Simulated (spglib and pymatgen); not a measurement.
Space group I4/mcm (No. 140); a = b = 7.7779 Å, c = 14.3935 Å, α = β = γ = 90.00°

```json
[
 {"atom": "Yb", "site": "4c", "symmetry": "4/m..", "x": "0.0000", "y": "0.0000", "z": "0.0000"},
 {"atom": "Yb", "site": "16l", "symmetry": "..m", "x": "0.3330", "y": "0.1670", "z": "0.1372"},
 {"atom": "Cd", "site": "4a", "symmetry": "422", "x": "0.0000", "y": "0.0000", "z": "0.2500"},
 {"atom": "Cu", "site": "8h", "symmetry": "m.2m", "x": "0.1179", "y": "0.3821", "z": "0.0000"}
]
```

Problem. Expand the sites to the full conventional cell.

Solution. 32 atoms, in fractional coordinates:

```csv
atom,x,y,z
Yb,0.0000,0.0000,0.0000
Yb,0.0000,0.0000,0.5000
Yb,0.5000,0.5000,0.0000
Yb,0.5000,0.5000,0.5000
Yb,0.1670,0.3330,0.3628
Yb,0.1670,0.3330,0.6372
Yb,0.1670,0.6670,0.1372
Yb,0.1670,0.6670,0.8628
Yb,0.3330,0.1670,0.1372
Yb,0.3330,0.1670,0.8628
Yb,0.3330,0.8330,0.3628
Yb,0.3330,0.8330,0.6372
Yb,0.6670,0.1670,0.3628
Yb,0.6670,0.1670,0.6372
Yb,0.6670,0.8330,0.1372
Yb,0.6670,0.8330,0.8628
Yb,0.8330,0.3330,0.1372
Yb,0.8330,0.3330,0.8628
Yb,0.8330,0.6670,0.3628
Yb,0.8330,0.6670,0.6372
Cd,0.0000,0.0000,0.2500
Cd,0.0000,0.0000,0.7500
Cd,0.5000,0.5000,0.2500
Cd,0.5000,0.5000,0.7500
Cu,0.1179,0.3821,0.0000
Cu,0.1179,0.6179,0.5000
Cu,0.3821,0.1179,0.5000
Cu,0.3821,0.8821,0.0000
Cu,0.6179,0.1179,0.0000
Cu,0.6179,0.8821,0.5000
Cu,0.8821,0.3821,0.5000
Cu,0.8821,0.6179,0.0000
```

Coordinates from mp-1190072 of the Materials Project (computed, not measured). Analysis: spglib and pymatgen, 0.01 Å.
